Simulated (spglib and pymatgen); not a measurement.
Simulated powder pattern, Fe Kα, λ = 1.93735 Å (kinematic, ideal powder, no thermal factors, no anomalous dispersion; the 14 strongest lines at most, above 1 %, up to 2θ = 90°):

```tsv
2θ (°)	I/Imax (%)
26.20	36
34.42	100
36.82	19
39.26	70
41.62	60
42.39	43
43.58	49
44.43	18
61.70	20
64.79	14
65.61	19
71.07	33
72.55	17
76.76	19
```

Task: To which candidate does the pattern belong?
(A) SrCoAsHO5, P2₁2₁2₁ (No. 19), a = 6.1342 Å, b = 7.7439 Å, c = 9.3200 Å, α = β = γ = 90.00°
(B) CdCoAsHO5, Pnma (No. 62), a = 7.6610 Å, b = 6.2307 Å, c = 8.8225 Å, α = β = γ = 90.00°
(C) CaCoAsHO5, P2₁2₁2₁ (No. 19), a = 6.0042 Å, b = 7.5898 Å, c = 9.0843 Å, α = β = γ = 90.00°

Result: A, SrCoAsHO5, P2₁2₁2₁ (No. 19), a = 6.1342 Å, b = 7.7439 Å, c = 9.3200 Å, α = β = γ = 90.00°

Other candidates: CaCoAsHO5, DFT-relaxed, Materials Project mp-23815; CdCoAsHO5, DFT-relaxed, Materials Project mp-1195662.

Coordinates from mp-1194871 of the Materials Project (computed, not measured). (spglib and pymatgen; tolerance 0.01 Å.)
